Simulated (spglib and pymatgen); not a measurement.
# NiAgO$_{2}$ in P6₃/mmc

Space group P6₃/mmc (No. 194); a = 2.9992 Å, b = 2.9992 Å, c = 12.3151 Å, α = 90.00°, β = 90.00°, γ = 120.00°

```json
[
 {"atom": "Ni", "site": "2a", "symmetry": "-3m.", "x": "0.0000", "y": "0.0000", "z": "0.0000"},
 {"atom": "Ag", "site": "2c", "symmetry": "-6m2", "x": "0.3333", "y": "0.6667", "z": "0.2500"},
 {"atom": "O", "site": "4f", "symmetry": "3m.", "x": "0.3333", "y": "0.6667", "z": "0.0819"}
]
```

Question: Generate every atomic position in the conventional cell.

Answer: 8 atoms, in fractional coordinates:

```tsv
atom	x	y	z
Ni	0.0000	0.0000	0.0000
Ni	0.0000	0.0000	0.5000
Ag	0.3333	0.6667	0.2500
Ag	0.6667	0.3333	0.7500
O	0.3333	0.6667	0.0819
O	0.3333	0.6667	0.4181
O	0.6667	0.3333	0.5819
O	0.6667	0.3333	0.9181
```

Structure: Materials Project mp-19284, relaxed with DFT. By spglib and pymatgen, symprec 0.01 Å.
